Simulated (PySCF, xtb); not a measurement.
AlCl2, SMILES [Cl][Al+][Cl], charge +1.

xtb with GFN2-xTB at its own geometry gives an orbital gap of 3.99 eV.

The structure is a stationary point at TPSSh-D3(BJ)/def2-TZVP. The multiplicity is an assumed one; other spin states were not compared. The isomer is the one that the SMILES or the coordinates give; other isomers of the formula were not compared.

Question: What does r2SCAN/def2-TZVPD run with PySCF give? (The exact figures need the calculation; the answer reports its results.)

Answer: gap 5.65 eV (levels -14.82 and -9.17 eV).
